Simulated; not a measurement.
Related cells compared by their density of states at the Fermi level.

Cell A: SrC2 (I4/mmm), 3 atoms in the cell; this is a cell whose start was taken from, or built on, an entry of a structure database, and that this text hasn't matched to a measured one, k-point mesh 10×10×10 on the run's own vectors.
```xyz
3
Lattice="4.1223 0.0000 0.0000 0.0000 4.1223 0.0000 -2.0611 -2.0611 3.4027" Properties=species:S:1:pos:R:3 pbc="T T T"
Sr     0.0000     0.0000     0.0000
C      0.0000     0.0000     2.7722
C      2.0611     2.0611     0.6305
```

Cell B: LaC2 (I4/mmm), 3 atoms in the cell, k-point mesh 10×10×10 on the run's own vectors.
```
LaC2
1.0
    3.95059     0.00000     0.00000
    0.00000     3.95059     0.00000
   -1.97530    -1.97530     3.28876
La C
1 2
Cartesian
  0.00000   0.00000   0.00000
  0.00000   0.00000   2.64134
  1.97530   1.97530   0.64741
```

All numbers come from an electronic-structure code, plane waves with PAW, the program's default PAW set, cutoff 500 eV. The structures are at rest with PBE; other levels are single points on them. Neutral cells; Fermi-Dirac smearing of at most 0.05 eV in the solids, energies taken to zero width. The lattices are those relaxed with PBE, so at other levels the solids can be strained. The runs are scalar-relativistic, without spin-orbit coupling. A dispersion term ran beside these levels; it doesn't touch the electrons. Both spins, broadened by a Gaussian of 0.2 eV on the run's mesh.

Problem. Predict the density of states at the Fermi level (states/eV per atom) of each cell with r2SCAN.

Solution. 
| system | r2SCAN |
|---|---|
| A | 0 (gapped) |
| B | 0.32 |

With r2SCAN the value of B exceeds that of A by 0.32 states/eV per atom.
